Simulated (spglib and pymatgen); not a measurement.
**Sr2CdWO6: one structure**

This cell was written in a non-standard basis with a shifted origin.

```
CELL_PARAMETERS angstrom
      4.82585    -1.92800    -2.39119
      2.69667     5.45795     7.88423
     -0.15674     0.99552     5.72355
ATOMIC_POSITIONS crystal
  Cd 0.89564 0.34758 0.96638
  O  0.16501 0.07821 0.77449
  O  0.23237 0.55454 0.75942
  O  0.55891 0.14062 0.17334
  O  0.62627 0.61695 0.15827
  O  0.10260 0.01085 0.30311
  O  0.68868 0.68431 0.62965
  Sr 0.64564 0.09758 0.71638
  Sr 0.14564 0.59758 0.21638
  W  0.39564 0.84758 0.46638
```

What is the symmetry of this crystal? Give space group, standard cell and sites.

Tetragonal, point group 4/m, Pearson symbol tI20; the primitive cell holds 10 atoms. Sites, in one of the equivalent choices of origin:

Space group I4/m (No. 87); a = b = 5.720 Å, c = 8.346 Å, α = β = γ = 90.00°

```tsv
atom	site	symmetry	x	y	z
Sr	4d	-4..	0.0000	0.5000	0.2500
Cd	2b	4/m..	0.0000	0.0000	0.5000
W	2a	4/m..	0.0000	0.0000	0.0000
O	8h	m..	0.2930	0.1633	0.0000
O	4e	4..	0.0000	0.0000	0.2306
```

Coordinates from mp-18757 of the Materials Project (computed, not measured). By spglib and pymatgen, symprec 0.01 Å.
